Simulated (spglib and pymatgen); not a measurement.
## CaPb$_{3}$Se$_{4}$ in Cmmm

```cif
data_Ca2Pb6Se8
_chemical_formula_sum 'Ca2 Pb6 Se8'
_space_group_name_H-M_alt 'Cmmm'
_space_group_IT_number 65
_space_group_name_Hall '-C 2 2'
_cell_length_a 8.68267
_cell_length_b 12.26203
_cell_length_c 4.33013
_cell_angle_alpha 90.000
_cell_angle_beta 90.000
_cell_angle_gamma 90.000
loop_
_space_group_symop_operation_xyz
  'x, y, z'
  '-x, -y, -z'
  '-x, -y, z'
  'x, y, -z'
  'x, -y, -z'
  '-x, y, z'
  '-x, y, -z'
  'x, -y, z'
  'x+1/2, y+1/2, z'
  '-x+1/2, -y+1/2, -z'
  '-x+1/2, -y+1/2, z'
  'x+1/2, y+1/2, -z'
  'x+1/2, -y+1/2, -z'
  '-x+1/2, y+1/2, z'
  '-x+1/2, y+1/2, -z'
  'x+1/2, -y+1/2, z'
loop_
_atom_site_label
_atom_site_type_symbol
_atom_site_symmetry_multiplicity
_atom_site_Wyckoff_symbol
_atom_site_fract_x
_atom_site_fract_y
_atom_site_fract_z
_atom_site_occupancy
Ca1 Ca 2 b 0.00000 0.50000 0.00000 1
Pb1 Pb 4 f 0.25000 0.25000 0.50000 1
Pb2 Pb 2 a 0.00000 0.00000 0.00000 1
Se1 Se 4 i 0.00000 0.25476 0.00000 1
Se2 Se 4 h 0.24085 0.50000 0.50000 1
```

Q: Decompose the zone-centre vibrations into irreducible representations and say which are IR or Raman active.

A: Point group mmm, 8 atoms in the primitive cell, 24 modes. Γ = 2Ag + 2B1g + B2g + B3g + Au + 5B1u + 6B2u + 6B3u. Acoustic: B1u + B2u + B3u. IR active: 4B1u + 5B2u + 5B3u. Raman active: 2Ag + 2B1g + B2g + B3g. Silent: Au. (Labels as in phonopy's character tables, standard setting.)

The structure is the DFT-relaxed one (GGA, GGA+U or r2SCAN) of Materials Project entry mp-1227112. Analysis: spglib and pymatgen, 0.01 Å.
